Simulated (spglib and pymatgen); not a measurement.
Space group R-3m, hexagonal axes (No. 166); a = 4.7864 Å, b = 4.7864 Å, c = 34.9157 Å, α = 90.00°, β = 90.00°, γ = 120.00°

| atom | site | symmetry | x | y | z |
|---|---|---|---|---|---|
| K | 3a | -3m | 0.0000 | 0.0000 | 0.0000 |
| K | 6c | 3m | 0.0000 | 0.0000 | 0.2223 |

Decompose the zone-centre vibrations into irreducible representations and say which are IR or Raman active.

Point group -3m, 3 atoms in the primitive cell, 9 modes. Γ = A1g + Eg + 2A2u + 2Eu. Acoustic: A2u + Eu. IR active: A2u + Eu. Raman active: A1g + Eg. Silent: none. (Labels as in phonopy's character tables, standard setting.)

Coordinates from mp-1184764 of the Materials Project (computed, not measured). Analysis: spglib and pymatgen, 0.01 Å.
